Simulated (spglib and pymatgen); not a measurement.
## K3TiF6 structure problem

This cell was written in a non-standard basis with a shifted origin.

```
CELL_PARAMETERS angstrom
      4.50177     9.00354     4.50177
      0.00000    -4.50177     4.50177
      4.50177     0.00000     4.50177
ATOMIC_POSITIONS crystal
  F  0.27298 0.92369 0.68364
  F  0.27298 0.92369 0.12514
  F  0.71448 0.36519 0.24214
  F  0.71448 0.80669 0.80064
  F  0.71448 0.80669 0.24214
  F  0.27298 0.36519 0.68364
  K  0.99373 0.36519 0.96289
  K  0.74373 0.36519 0.71289
  K  0.24373 0.36519 0.21289
  Ti 0.49373 0.36519 0.46289
```

Q: What is the symmetry of this crystal? Give space group, standard cell and sites.

A: Cubic, point group m-3m, Pearson symbol cF40; the primitive cell holds 10 atoms. Sites, in one of the equivalent choices of origin:

Space group Fm-3m (No. 225); a = 9.004 Å, b = 9.004 Å, c = 9.004 Å, α = 90.00°, β = 90.00°, γ = 90.00°

```csv
atom,site,symmetry,x,y,z
K,8c,-43m,0.2500,0.2500,0.2500
K,4b,m-3m,0.5000,0.5000,0.5000
Ti,4a,m-3m,0.0000,0.0000,0.0000
F,24e,4m.m,0.0000,0.0000,0.2208
```

The structure is the DFT-relaxed one (GGA, GGA+U or r2SCAN) of Materials Project entry mp-1111692. (spglib and pymatgen; tolerance 0.01 Å.)
